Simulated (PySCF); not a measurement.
Input for PySCF: R-B3LYP/6-31G* on CHN (SMILES C#N) with ghost functions, monomers drawn apart or pushed together.

```python
from pyscf import gto, scf, dft, mp
from pyscf.data.elements import chemcore

mol = gto.M(
    atom='''
    C     0.67961374    0.21391318   -0.39599654
    N     1.23491063    0.01474633    0.58633894
    H     0.16018253    0.39957832   -1.30911524
    ghost-As   -0.01412314   -0.06220179    3.38254579
    ghost-H    1.20877400    0.84013980    3.47066395
    ghost-H    0.84140933   -1.31411870    3.24765202
    ghost-H   -0.09379915   -0.20594326    4.90224641
    ''',
    basis='6-31g*',
    cart=True,
    charge=0, spin=0, verbose=3, max_memory=1800)
mf = dft.RKS(mol, xc='b3lyp')
mf.conv_tol = 1e-8
mf.max_cycle = 100
mf.kernel()
if not mf.converged:
    mf = mf.newton().run(mf.mo_coeff, mf.mo_occ)
```

**Question.** What total energy does the run end on?

**Answer.** -93.4239 hartree.
